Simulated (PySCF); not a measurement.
Gas-phase reaction: 3 SiH4 + SiF4 = 4 SiH3F

Computed with PySCF and rigid-rotor harmonic-oscillator thermochemistry at 1 bar. 'Table' is the NASA 1993 thermochemical table (part measured, part estimated). After a fit of one offset per element over all species, the range-separated, M06-2X, PBE0/def2-QZVP and CCSD(T)/def2-TZVPP enthalpies, where run, lie to one side of the table for SiH3F (+16 kJ/mol): a fault of the table's entry, another state or a shared error of the levels is possible; this was not checked at source. † marks an energy on the PBE0/def2-TZVP geometry and frequencies; other levels use their own. MP2 freezes the core. 6-31G* has spherical d functions here. All species are closed-shell singlets. B3LYP is the form with VWN-RPA correlation. For this reaction the table lies outside the span of B3LYP, CCSD(T), M06-2X, MP2, PBE0, r2SCAN, ωB97M-V, ωB97X-V in their largest bases here; which side is off was not settled. MP2 isn't extrapolated to the basis-set limit. The table's entry may be an old estimate for SiH3F (not checked at source).

MP2/def2-SVP† gives ΔH°(298 K) = 88.4 kJ.

**Question.** What does B3LYP/6-31G* give, and where does the table lie?

**Answer.** B3LYP/6-31G*: 100.1 kJ. Table: 5.8 kJ.
